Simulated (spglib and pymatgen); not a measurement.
Space group I4/mmm (No. 139); a = b = 3.577 Å, c = 20.221 Å, α = β = γ = 90.00°

| atom | site | symmetry | x | y | z |
|---|---|---|---|---|---|
| Ce | 4e | 4mm | 0.0000 | 0.0000 | 0.3731 |
| Ce | 2a | 4/mmm | 0.0000 | 0.0000 | 0.0000 |
| Ni | 4d | -4m2 | 0.0000 | 0.5000 | 0.2500 |
| B | 4e | 4mm | 0.0000 | 0.0000 | 0.1917 |
| N | 4e | 4mm | 0.0000 | 0.0000 | 0.1192 |
| N | 2b | 4/mmm | 0.0000 | 0.0000 | 0.5000 |

Task: Do the factor-group analysis of the Γ-point phonons.

Result: Point group 4/mmm, 10 atoms in the primitive cell, 30 modes. Γ = 3A1g + B1g + 4Eg + 6A2u + 6Eu. Acoustic: A2u + Eu. IR active: 5A2u + 5Eu. Raman active: 3A1g + B1g + 4Eg. Silent: none. (Labels as in phonopy's character tables, standard setting.)

Task: Which tensor components does the point group allow?

Result: Point group: 4/mmm
Centre of inversion: yes
Chiral (Sohncke) group: no
Spontaneous polarisation: forbidden
Dielectric tensor: 2 independent; non-zero ε11, ε22, ε33
Piezoelectric tensor: all zero
Elastic tensor: 6 independent; non-zero C11, C12, C13, C22, C23, C33, C44, C55, C66

(Cartesian frame: a along x, b in the xy plane; Voigt indices.)

Structure: Materials Project mp-21136, relaxed with DFT. Worked out with spglib and pymatgen to 0.01 Å.
